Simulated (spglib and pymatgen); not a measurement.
Space group P4₂/mnm (No. 136); a = 4.593 Å, b = 4.593 Å, c = 8.974 Å, α = 90.00°, β = 90.00°, γ = 90.00°

```
atom  site  symmetry       x       y       z
----  ----  --------  ------  ------  ------
Li      4e      2.mm  0.0000  0.0000  0.3365
Pd      2a      m.mm  0.0000  0.0000  0.0000
F       8j       ..m  0.1945  0.1945  0.1615
F       4g      m.2m  0.2044  0.2044  0.5000
```

The cell is strained by +3 % along [110]; perpendicular directions and fractional coordinates are kept.

### Question
Give the symmetry of the changed crystal and its independent sites.

### Answer
Orthorhombic, point group mmm (order 8, from 16), Pearson symbol oS36. Sites in one of the equivalent settings:

Space group Cmmm (No. 65); a = 6.496 Å, b = 6.690 Å, c = 8.974 Å, α = 90.00°, β = 90.00°, γ = 90.00°

```json
[
 {"atom": "Li", "site": "4k", "symmetry": "mm2", "x": "0.0000", "y": "0.0000", "z": "0.3365"},
 {"atom": "Li", "site": "4l", "symmetry": "mm2", "x": "0.0000", "y": "0.5000", "z": "0.1635"},
 {"atom": "Pd", "site": "2c", "symmetry": "mmm", "x": "0.0000", "y": "0.5000", "z": "0.5000"},
 {"atom": "Pd", "site": "2a", "symmetry": "mmm", "x": "0.0000", "y": "0.0000", "z": "0.0000"},
 {"atom": "F", "site": "8o", "symmetry": ".m.", "x": "0.3055", "y": "0.0000", "z": "0.3385"},
 {"atom": "F", "site": "8n", "symmetry": "m..", "x": "0.0000", "y": "0.1945", "z": "0.1615"},
 {"atom": "F", "site": "4g", "symmetry": "2mm", "x": "0.2956", "y": "0.0000", "z": "0.0000"},
 {"atom": "F", "site": "4j", "symmetry": "m2m", "x": "0.5000", "y": "0.2956", "z": "0.5000"}
]
```

Coordinates from mp-13985 of the Materials Project (computed, not measured). Worked out with spglib and pymatgen to 0.01 Å.
